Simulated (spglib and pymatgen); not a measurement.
**YbPd3 in Pm-3m**

Space group Pm-3m (No. 221); a = 4.0837 Å, b = 4.0837 Å, c = 4.0837 Å, α = 90.00°, β = 90.00°, γ = 90.00°

```json
[
 {"atom": "Yb", "site": "1a", "symmetry": "m-3m", "x": "0.0000", "y": "0.0000", "z": "0.0000"},
 {"atom": "Pd", "site": "3c", "symmetry": "4/mm.m", "x": "0.0000", "y": "0.5000", "z": "0.5000"}
]
```

Q: Expand the sites to the full conventional cell.

A: 4 atoms, in fractional coordinates:

| atom | x | y | z |
|---|---|---|---|
| Yb | 0.0000 | 0.0000 | 0.0000 |
| Pd | 0.0000 | 0.5000 | 0.5000 |
| Pd | 0.5000 | 0.0000 | 0.5000 |
| Pd | 0.5000 | 0.5000 | 0.0000 |

Coordinates from mp-2391 of the Materials Project (computed, not measured). Analysis: spglib and pymatgen, 0.01 Å.
